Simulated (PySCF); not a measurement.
Ligands exchanged one at a time, Sn Br-C2H5. All species are isolated molecules in the gas phase. One relaxed conformer stands for each flexible species; it need not be the lowest. Strings in code marks are SMILES.

Method: PySCF with B3LYP-D3(BJ)/def2-TZVP // B3LYP-D3(BJ)/def2-SVP. All candidates: neutral, multiplicity 1. B3LYP has the VWN-RPA correlation part, as in Gaussian. Excitations are Tamm–Dancoff values on a coarser integration grid. The basis has no diffuse functions, so Rydberg states are missing or too high.

| Property | Value |
|---|---|
| HOMO–LUMO gap | 7.02 eV |
| T1 excitation (TDA) | 5.77 eV |
| brightest of the four lowest singlets (TDA) | 6.28 eV |

Problem. Which member has these values?
A. `C[CH2][Sn]([CH2]C)([CH2]C)[CH2]C`
B. `C[CH2][Sn]([Br])([Br])[CH2]C` (C–C–Sn–Br torsion 165°, Br–Sn–C–C torsion -58°)
C. `C[CH2][Sn]([Br])([Br])[Br]` (C–C–Sn–Br torsion 60°)

Solution. A, `C[CH2][Sn]([CH2]C)([CH2]C)[CH2]C`. The others give `C[CH2][Sn]([Br])([Br])[CH2]C` (C–C–Sn–Br torsion 165°, Br–Sn–C–C torsion -58°): 5.81 eV, 4.36 eV, 5.10 eV; `C[CH2][Sn]([Br])([Br])[Br]` (C–C–Sn–Br torsion 60°): 5.16 eV, 3.79 eV, 4.53 eV
